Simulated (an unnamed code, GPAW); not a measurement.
## Cutoff, mesh and smearing for 1T-VSSe under 2H-NbOSe, AA

Aim: the settings at which the work function of 1T-VSSe under 2H-NbOSe, AA stops moving.

Method: unnamed-code plane waves; layer without images along its normal, relaxation of atoms and in-plane cell, with D3(BJ) dispersion, in the first sound run; inputs show where later runs differ, in GPAW 26.7.0 and the unnamed code.

### 1. Set-up

The cell holds 6 atoms: 2 Se, 1 V, 1 S, 1 Nb and 1 O. Its edges and angles: a = 3.230 Å, b = 3.230 Å, c = 23.475 Å, α = 90.0°, β = 90.0°, γ = 120.0°. Regions: layer 1: 1T-VSSe, 3 atoms (1 Se, 1 V and 1 S); layer 2: 2H-NbOSe, 3 atoms (1 Se, 1 Nb and 1 O). Vacuum lies along c.

### 2. Relaxation

Forces are removed first; all later runs use this geometry.

Contents of input.yaml:

```yaml
crystal:
  lattice:
    - [3.230116, 0.0, 0.0]
    - [-1.615058, 2.7973625132, 0.0]
    - [0.0, 0.0, 23.4753798629]
  atoms:
    - { symbol: Se, position: [0.6666666667, 0.3333333333, 0.2981847383] }
    - { symbol: V, position: [0.0, 0.0, 0.3746662223], spin: 1.0 }
    - { symbol: S, position: [0.3333333333, 0.6666666667, 0.4415729522] }
    - { symbol: Se, position: [0.3333333333, 0.6666666667, 0.5714963024] }
    - { symbol: Nb, position: [0.0, 0.0, 0.6548969103] }
    - { symbol: O, position: [0.3333333333, 0.6666666667, 0.7018152617] }
  periodic: [true, true, false]
magnetization:
  spin_polarized: true
kpoints:
  mp_grid: { grid: [12, 12, 1] }
hamiltonian:
  xc: pbe
  dispersion: d3bj
scf:
  occupations: { method: fermi_dirac, width: 0.05 }
relax:
  f_tol: 0.01
  max_steps: 90
  cell: {}
```

Run with:

```sh
dft run input.yaml --threads 2 --pin off --max-ram 4096MiB --backend cpu --events-out ev --progress --plain --runs-dir out
```

Numbers of over 12 decimals in the logs are rounded to 6 here.

The program printed:

```text
Warning: crystal.periodic: the lattice vector that does not repeat stood 0.000° off the slab's normal, 23.475 Å along it as the deck builds it. The run solves the slab on a vector along the normal, 42.751 Å long, with every atom where it was (on the deck's vector they left 14.00 Å outside them, and the widest stretch free of ions among them is 3.05 Å). A fractional position that the run reports is one of the run's ce [...]
crystal.periodic: the lattice vector that does not repeat stood 0.000° off the slab's normal, 23.475 Å along it as the deck builds it. The run solves the slab on a vector along the normal, 42.751 Å long, with every atom where it was (on the deck's vector they left 14.00 Å outside them, and the widest stretch free of ions among them is 3.05 Å). A fractional position that the run reports is one of the run's cell, which [...]
Engine: dft, x86_64-unknown-linux-gnu
Pseudopotentials: kind: paw
Pseudopotential: Se, paw, valence charge 16, recommended cutoff 420 eV (normal), Se.paw
Pseudopotential: V, paw, valence charge 13, recommended cutoff 420 eV (normal), V.paw
Pseudopotential: S, paw, valence charge 6, recommended cutoff 420 eV (normal), S.paw
Pseudopotential: Nb, paw, valence charge 13, recommended cutoff 420 eV (normal), Nb.paw
Pseudopotential: O, paw, valence charge 6, recommended cutoff 420 eV (normal), O.paw
Functional definition: PBE
  parameter kappa = 0.804
  parameter beta = 0.066725
  exchange = pbe_x(kappa = kappa, mu = beta*pi^2/3)
  correlation = pbe_c(beta = beta)
Crystal: 6 atoms, lattice volume = 386.288 Å³
Basis set: ecut = 420 eV, 7667 PW (Γ), exchange–correlation on 48×48×576 points (8 copies of the dense FFT grid, shifted against one another)
Bands: 43, of which v1, the nominal top of the filled ones, is band 35 counted from 1 (34 counted from 0)
Symmetry: 6 space group operations
Space group: P3m1 (ITA 156), of the structure as read, at distance tolerance 7.3e-5 Å
Magnetic group: BNS 156.49 (UNI 1279), of the structure as read, at distance tolerance 7.3e-5 Å
k-points: 19 of 144 (time reversal used)
Non-local potential: Se, projectors of the file, l = 0: 2, l = 1: 2, l = 2: 3, l = 3: 1
Non-local potential: V, projectors of the file, l = 0: 3, l = 1: 2, l = 2: 3, l = 3: 1
Non-local potential: S, projectors of the file, l = 0: 2, l = 1: 2, l = 2: 2
Non-local potential: Nb, projectors of the file, l = 0: 3, l = 1: 2, l = 2: 2, l = 3: 1
Non-local potential: O, projectors of the file, l = 0: 2, l = 1: 2, l = 2: 1
PAW form: soft (Blöchl's): semilocal exchange-correlation on the pseudo side does not see the compensation charge
PAW one-centre angular grid: Se, 590 points (default); XC on 64 Gauss nodes
PAW one-centre angular grid: V, 590 points (default); XC on 64 Gauss nodes
PAW one-centre angular grid: S, 110 points (default); XC on 64 Gauss nodes
PAW one-centre angular grid: Nb, 590 points (default); XC on 64 Gauss nodes
PAW one-centre angular grid: O, 110 points (default); XC on 64 Gauss nodes
Initial density: superposition of atomic densities (neutral atoms: chi_scale 0, normalization atom)
Starting moments: Σ|m| = 1 μB on 1 of 6 sites
Initial wavefunctions: pseudopotential atomic-orbital guess
Functional: x = pbe(κ = 0.804, μ = 0.219515), c = pbe(β = 0.066725)
SCF iter   1: F=—  HF=-19882.117449 eV  |F-HF|=—  |Δ(HF+E_count)|=         —  Δρ=2.89e-2 (↑2.89e-2 ↓2.79e-2)  dr2=2.69e1  dr2_m=4.91e-2  M=0.630 μB ∫|m|=0.916 μB  β_m=0.30  ethr=3.10e-3  ⟨swp⟩=14.3  Hψ=10065  notcnv=0
Mixer restart at iter 1: flushing history
preconditioner: auto → LDOS  [metal: Δε(μ)=0.037 eV  Ē_g=7.966 eV  σ=0.050 eV  W_gap=0.18  n_scr=26 (ndim 8)  ℏωp=10.7 eV  f_vac=0.698  D(μ)=5.24/eV (n_scr^D=20)]
spin=Collinear: LDOS preconditioning applied to the charge; magnetization (m = ρ↑ − ρ↓) channel mixes plain (no charge-response kernel on spin).
SCF iter   2: F=—  HF=-19879.682908 eV  |F-HF|=—  |Δ(HF+E_count)|=    2.43e0  Δρ=2.02e-2 (↑2.02e-2 ↓1.98e-2)  dr2=1.23e1  dr2_m=2.00e-2  M=0.658 μB ∫|m|=0.943 μB  β_m=0.55  ethr=3.10e-3  ⟨swp⟩=2.9  Hψ=3357  notcnv=0  defer=42
SCF iter   3: F=—  HF=-19877.881070 eV  |F-HF|=—  |Δ(HF+E_count)|=    1.80e0  Δρ=6.27e-3 (↑6.15e-3 ↓6.27e-3)  dr2=1.05e0  dr2_m=9.07e-4  M=0.739 μB ∫|m|=0.977 μB  β_m=0.64  ethr=3.10e-3  ⟨swp⟩=4.0  Hψ=3738  notcnv=0  defer=41
SCF iter   4: F=—  HF=-19877.936232 eV  |F-HF|=—  |Δ(HF+E_count)|=   5.52e-2  Δρ=3.09e-3 (↑2.87e-3 ↓3.09e-3)  dr2=3.26e-1  dr2_m=3.50e-4  M=0.774 μB ∫|m|=1.013 μB  β_m=0.62  ethr=1.50e-3  ⟨swp⟩=3.3  Hψ=2974  notcnv=0  defer=38
SCF iter   5: F=—  HF=-19877.905946 eV  |F-HF|=—  |Δ(HF+E_count)|=   3.03e-2  Δρ=1.39e-3 (↑9.43e-4 ↓1.39e-3)  dr2=8.40e-2  dr2_m=7.54e-4  M=0.832 μB ∫|m|=1.069 μB  β_m=0.81  ethr=4.66e-4  ⟨swp⟩=3.0  Hψ=3138  notcnv=0  defer=38
SCF iter   6: F=—  HF=-19877.909869 eV  |F-HF|=—  |Δ(HF+E_count)|=         —  Δρ=1.03e-3 (↑7.50e-4 ↓1.03e-3)  dr2=1.71e-2  dr2_m=2.02e-3  M=0.945 μB ∫|m|=1.175 μB  β_m=0.81  ethr=1.20e-4  ⟨swp⟩=3.0  Hψ=2832  notcnv=0  defer=39
SCF iter   7: F=—  HF=-19877.915780 eV  |F-HF|=—  |Δ(HF+E_count)|=   5.91e-3  Δρ=1.24e-3 (↑1.00e-3 ↓1.24e-3)  dr2=6.88e-3  dr2_m=4.22e-3  M=1.087 μB ∫|m|=1.316 μB  β_m=0.32  ethr=2.44e-5  ⟨swp⟩=2.9  Hψ=2731  notcnv=0  defer=38
SCF iter   8: F=—  HF=-19877.922335 eV  |F-HF|=—  |Δ(HF+E_count)|=   6.55e-3  Δρ=1.34e-3 (↑1.08e-3 ↓1.34e-3)  dr2=1.03e-2  dr2_m=5.00e-3  M=1.186 μB ∫|m|=1.416 μB  β_m=0.66  ethr=9.83e-6  ⟨swp⟩=2.7  Hψ=2535  notcnv=0  defer=38
SCF iter   9: F=—  HF=-19877.933865 eV  |F-HF|=—  |Δ(HF+E_count)|=   1.15e-2  Δρ=1.35e-3 (↑8.25e-4 ↓1.35e-3)  dr2=5.66e-2  dr2_m=4.02e-3  M=1.308 μB ∫|m|=1.538 μB  β_m=0.43  ethr=9.83e-6  ⟨swp⟩=2.8  Hψ=2952  notcnv=0  defer=38  recentre
SCF iter  10: F=—  HF=-19877.933731 eV  |F-HF|=—  |Δ(HF+E_count)|=   1.33e-4  Δρ=1.27e-3 (↑8.44e-4 ↓1.27e-3)  dr2=3.76e-2  dr2_m=3.79e-3  M=1.308 μB ∫|m|=1.538 μB  β_m=0.08  ethr=9.83e-6  ⟨swp⟩=1.4  Hψ=1826  notcnv=0  defer=38
SCF iter  11: F=—  HF=-19877.941394 eV  |F-HF|=—  |Δ(HF+E_count)|=         —  Δρ=1.11e-3 (↑8.74e-4 ↓1.11e-3)  dr2=4.84e-3  dr2_m=3.16e-3  M=1.390 μB ∫|m|=1.619 μB  β_m=0.99  ethr=9.83e-6  ⟨swp⟩=2.9  Hψ=2584  notcnv=0  defer=38
SCF iter  12: F=—  HF=-19877.938507 eV  |F-HF|=—  |Δ(HF+E_count)|=         —  Δρ=1.91e-3 (↑1.91e-3 ↓1.61e-3)  dr2=4.69e-2  dr2_m=1.06e-2  M=1.499 μB ∫|m|=1.759 μB  β_m=0.99  ethr=6.92e-6  ⟨swp⟩=4.3  Hψ=4486  notcnv=0  defer=38
[...]
relax step   4: F+E_penalty+E_count = -19878.57076095 eV  Δ(F+E_penalty+E_count) = -1.620e-2 eV  max|allowed force component| = 1.072e-1 eV/Å  Δτ_max = 0.1291 Å  P = +0.318 N/m  Ω = 378.952 Å³  energy of the carried Pulay correction = +1.638e-3 eV  fix = [c, alpha, beta]  reactions: c +0.000 N/m  (11 SCF iters, dr2 threshold 6.00e-7 eV, accepted)
[...]
relax step   5: F+E_penalty+E_count = -19878.57160678 eV  Δ(F+E_penalty+E_count) = -8.458e-4 eV  max|allowed force component| = 3.459e-2 eV/Å  Δτ_max = 0.0207 Å  P = -0.011 N/m  Ω = 379.680 Å³  energy of the carried Pulay correction = +1.474e-3 eV  fix = [c, alpha, beta]  reactions: c -0.000 N/m  (10 SCF iters, dr2 threshold 6.00e-7 eV, accepted)
[...]
relax step   6: F+E_penalty+E_count = -19878.57165533 eV  Δ(F+E_penalty+E_count) = -4.856e-5 eV  max|allowed force component| = 2.377e-3 eV/Å  Δτ_max = 0.0038 Å  P = -0.003 N/m  Ω = 379.744 Å³  energy of the carried Pulay correction = +1.460e-3 eV  fix = [c, alpha, beta]  reactions: c -0.000 N/m  (9 SCF iters, dr2 threshold 7.48e-8 eV, accepted)
Initial wavefunctions: pseudopotential atomic-orbital guess (no wavefunctions were taken with the density)
iter 1 solved again at ethr=9.33e-8 eV; its pass at ethr=3.10e-3 eV (dr2=6.53e-5 eV) is discarded
SCF iter   1: F=—  HF=-19878.570313 eV  |F-HF|=—  |Δ(HF+E_count)|=         —  Δρ=1.72e-5 (↑1.72e-5 ↓1.66e-5)  dr2=1.07e-6  dr2_m=2.34e-9  M=1.094 μB ∫|m|=1.232 μB  β_m=0.65  ethr=9.33e-8  ⟨swp⟩=6.5  Hψ=17830  notcnv=0
preconditioner: auto → LDOS  [metal: Δε(μ)=0.024 eV  Ē_g=8.093 eV  σ=0.050 eV  W_gap=0.12  n_scr=24 (ndim 8)  ℏωp=11.1 eV  f_vac=0.705  D(μ)=4.75/eV (n_scr^D=20)]
spin=Collinear: LDOS preconditioning applied to the charge; magnetization (m = ρ↑ − ρ↓) channel mixes plain (no charge-response kernel on spin).
SCF iter   2: F=—  HF=-19878.570308 eV  |F-HF|=—  |Δ(HF+E_count)|=   4.32e-6  Δρ=5.98e-6 (↑5.98e-6 ↓5.59e-6)  dr2=5.31e-7  dr2_m=9.00e-10  M=1.094 μB ∫|m|=1.232 μB  β_m=0.54  ethr=1.53e-9  ⟨swp⟩=3.3  Hψ=3666  notcnv=0
SCF iter   3: F=—  HF=-19878.570308 eV  |F-HF|=—  |Δ(HF+E_count)|=   1.37e-7  Δρ=2.78e-6 (↑2.78e-6 ↓2.66e-6)  dr2=1.72e-7  dr2_m=2.01e-10  M=1.094 μB ∫|m|=1.232 μB  β_m=0.73  ethr=7.59e-10  ⟨swp⟩=1.8  Hψ=1966  notcnv=0
SCF iter   4: F=—  HF=-19878.570308 eV  |F-HF|=—  |Δ(HF+E_count)|=   5.23e-8  Δρ=5.78e-7 (↑5.78e-7 ↓5.41e-7)  dr2=8.16e-9  dr2_m=2.16e-10  M=1.094 μB ∫|m|=1.232 μB  β_m=0.67  ethr=2.45e-10  ⟨swp⟩=2.3  Hψ=2230  notcnv=0
SCF iter   5: F=—  HF=-19878.570308 eV  |F-HF|=—  |Δ(HF+E_count)|=   1.33e-8  Δρ=2.55e-7 (↑2.55e-7 ↓2.20e-7)  dr2=2.02e-9  dr2_m=8.03e-11  M=1.094 μB ∫|m|=1.232 μB  β_m=0.73  ethr=1.17e-11  ⟨swp⟩=3.1  Hψ=3123  notcnv=0
SCF iter   6: F=—  HF=-19878.570308 eV  |F-HF|=—  |Δ(HF+E_count)|=   8.11e-9  Δρ=1.16e-7 (↑1.10e-7 ↓1.16e-7)  dr2=4.86e-10  dr2_m=2.65e-11  M=1.094 μB ∫|m|=1.232 μB  β_m=0.76  ethr=2.89e-12  ⟨swp⟩=3.1  Hψ=2844  notcnv=0
SCF iter   7: F=—  HF=-19878.570308 eV  |F-HF|=—  |Δ(HF+E_count)|=   3.03e-9  Δρ=6.82e-8 (↑5.85e-8 ↓6.82e-8)  dr2=2.93e-10  dr2_m=8.73e-12  M=1.094 μB ∫|m|=1.232 μB  β_m=0.88  ethr=1.00e-12  ⟨swp⟩=2.2  Hψ=2337  notcnv=0
SCF iter   8: F=—  HF=-19878.570308 eV  |F-HF|=—  |Δ(HF+E_count)|=  3.35e-10  Δρ=2.60e-8 (↑2.02e-8 ↓2.60e-8)  dr2=9.67e-12  dr2_m=8.77e-13  M=1.094 μB ∫|m|=1.232 μB  β_m=0.89  ethr=1.00e-12  ⟨swp⟩=1.7  Hψ=1884  notcnv=0
SCF iter   9: F=-19878.570308 eV  HF=-19878.570308 eV  |F-HF|=8.73e-11  |Δ(HF+E_count)|=  2.69e-10  Δρ=1.41e-8 (↑8.13e-9 ↓1.41e-8)  dr2=5.52e-12  dr2_m=1.58e-13  M=1.094 μB ∫|m|=1.232 μB  ethr=1.00e-12  ⟨swp⟩=8.2  Hψ=10091  notcnv=0
SCF 7 converged in 9 iterations: F = -19878.570308 eV  dr2 = 5.52e-12
relax step   7: F+E_penalty+E_count = -19878.57030848 eV  Δ(F+E_penalty+E_count) = +1.347e-3 eV  max|allowed force component| = 2.371e-3 eV/Å  Δτ_max = 0.0000 Å  P = -0.027 N/m  Ω = 379.744 Å³  fix = [c, alpha, beta]  reactions: c -0.000 N/m  stress off target by 2.73e-2 N/m on what of the cell is left free  SCF on the basis re-selected at this cell (its energy is not comparable with the rows above)  (9 SCF iters)
basis re-selected at this cell: Δ(F+E_penalty+E_count) = +1.347e-3 eV, ΔP = -0.024 N/m vs the last step (what re-selecting the basis moved, of the pressure what is left beyond the Pulay correction that the steps carried, after the strain that the cell walked since its last selection, with what the two solves' SCF thresholds leave and, on support functions, any second-order correction that the steps lacked; it is no m [...]
an SCF from ferrimagnetic starting moments (0.00, -1.00, 0.00, 0.00, 0.40, 0.00 Bohr magnetons, atom by atom) was not made, so that it is not known whether that order lies lower: the deck asks for what bars it, or types moments that do (magnetization.spin_polarized, in the input reference, names some of the keys), or the run goes by scf.lower_state_search: light, the default, which as a rule tries one only behind a c [...]
SCF converged after 9 iterations
Magnetization: 1.0938 μB (35.5469 up, 34.4531 down)
Absolute magnetization: 1.2297 μB (∫|ρ↑−ρ↓|, with the PAW one-centre terms)
Spin contamination: 0.0127 ħ² per cell (⟨S²⟩ above its minimum at these occupations)
Per-site moments (μB) at R_I (Å): [(-0.031030, 1.022982), (0.379424, 0.959446), (-0.00163326, 0.959446), (0.00300202, 1.071233), (0.242735, 0.868493), (0.082551, 0.868493)]
Free energy (F): -19878.570308 eV
Harris-Foulkes:  -19878.570308 eV  (|F-HF|=8.73e-11)
Internal energy: -19878.532957 eV  (E = F + TS)
E sigma→0 (E₀):  -19878.551633 eV
Entropy (-TS):   -0.037352 eV (-6.225 meV/atom)
Fermi energy:    -5.210667 eV
--- Per-component energies (eV) ---
  E_band       = -2181.245279
  E_kinetic    = 1250.726410
  E_local      = -340845.300875  (includes V_loc(G=0)·N_el)
  E_nonlocal   = -1042.834959
  E_hartree    = 169560.020056
  E_xc         = -686.647087
  E_vxc        = -758.027142  (∫ρ·V_xc dr)
  E_paw        = -8765.622951  (= ΣΔE_a)
  E_vpaw       = 94.149392  (= ΣTr[D̂ρ^β])
  E_aug_tail   = 0.001540  (compensation charges beyond the density's cutoff)
  E_ewald      = 160653.063881
  E_disp       = -1.938973  (pairwise vdW)
  E_smearing   = -0.037352  (= −TS)
  E_closure    = -0.000000  (closes the sum)
  Σ components = -19878.570308   (vs F -19878.570308, Δ=0.00e0)
--- Forces (eV/Å), atoms counted from 1 ---
  atom   1  Se    -0.00000000     0.00000000    -0.00019994
  atom   2  V      0.00000000    -0.00000000     0.00169080
  atom   3  S      0.00000000     0.00000000    -0.00075919
  atom   4  Se     0.00000000    -0.00000000     0.00113734
  atom   5  Nb     0.00000000    -0.00000000    -0.00237078
  atom   6  O      0.00000000    -0.00000000     0.00050221
  max |Σ_I F_I| component: 4.44e-7 eV/Å
--- 2D stress c σ (N/m, compression-positive) ---
       -0.027308      -0.000000       0.000000
       -0.000000      -0.027308      -0.000000
        0.000000      -0.000000      -0.000000
  P = ½ c Tr σ = -0.0273 N/m
--- Relaxed structure (6 steps of the walk, 6 accepted, 1 SCFs on fresh bases) ---
  F+E_penalty+E_count = -19878.57030848 eV   max|allowed force component| = 2.371e-3 eV/Å   (the final SCF, on the basis selected at the relaxed cell)
  cell:  # Å, volume = 379.7436 Å³
    - [3.202639, 0, 0]
    - [-1.601320, 2.773567, 0]
    - [0, 0, 42.750760]
  atoms:
    - { symbol: Se, position: [0.666667, 0.333333, 0.165305] }
    - { symbol: V, position: [6.167905693080015e-18, -2.158766992254891e-17, 0.203963] }
    - { symbol: S, position: [0.333333, 0.666667, 0.236969] }
    - { symbol: Se, position: [0.333333, 0.666667, 0.318560] }
    - { symbol: Nb, position: [6.16790569308003e-18, -2.158766992254888e-17, 0.361213] }
    - { symbol: O, position: [0.333333, 0.666667, 0.384767] }
```

Run time: 4.3 min. Hardware: 2 threads of Intel Xeon Platinum 8559C (Emerald Rapids), shared host; peak memory 1.2 GiB.

The steps of the relaxation:

```
step  energy less that of the first step (eV)  largest force component (eV/Å)  volume (Å³)
   1                                   0.0000                          2.3776       386.29
   2                                  -0.5396                          1.4450       383.73
   3                                  -0.6093                          0.3250       381.64
   4                                  -0.6255                          0.1072       378.95
   5                                  -0.6264                          0.0346       379.68
   6                                  -0.6264                          0.0024       379.74
  7*                                  -0.6251                          0.0024       379.74
```

Relaxation steps marked * repeat the geometry before them on a plane-wave basis chosen anew for their cell, so energy and pressure can jump there.

Forces are held to the 6 operations that the run works with; a distortion that breaks them can't arise in this run.

```csv
cell as run,before,after,change
a (Å),3.230,3.203,-0.9 %
b (Å),3.230,3.203,-0.9 %
```

The atoms that moved most (Å, along periodic axes as changes of fractional coordinates times the final cell, across vacuum about the mean position):

```csv
atom,dx,dy,dz,length
S3,0.000,0.000,-0.236,0.236
Se4,0.000,0.000,0.203,0.203
V2,0.000,0.000,-0.076,0.076
Nb5,0.000,0.000,0.068,0.068
Se1,0.000,0.000,0.067,0.067
O6,0.000,0.000,-0.026,0.026
```

The relaxed structure:

```xyz
6
Lattice="3.2026 0.0000 0.0000 -1.6013 2.7736 0.0000 0.0000 0.0000 42.7508" Properties=species:S:1:pos:R:3
Se    1.6013    0.9245    7.0669
V     0.0000    0.0000    8.7196
S     0.0000    1.8490   10.1306
Se    0.0000    1.8490   13.6187
Nb    0.0000    0.0000   15.4421
O     0.0000    1.8490   16.4491
```

This step gave:

| Item | Value |
| --- | --- |
| free energy | -19878.5703 eV |
| smearing term TS | 0.03735 eV |
| magnetization | 1.094 μB |
| absolute magnetization | 1.230 μB |
| site moments | -0.03103, 0.3794, -0.001633, 0.003002, 0.2427, 0.08255 μB |
| symmetry operations | 6 |

Site moment by atom:

```
atom  site moment (μB)
 Se1            -0.031
  V2             0.379
  S3            -0.002
 Se4             0.003
 Nb5             0.243
  O6             0.083
```

The relaxation lowered the energy of the cell by 0.625 eV.

[end of part 1 of 3]

[Logs are printed without paths, hosts, clocks, repeated set-up lines and the standing remarks that a program may print on its own settings, such as how far it seeks lower states.]

[Hosts, paths, dates, database ids (printed as entryN), source tags and the programs' standing remarks are cut or masked in the printed files.]
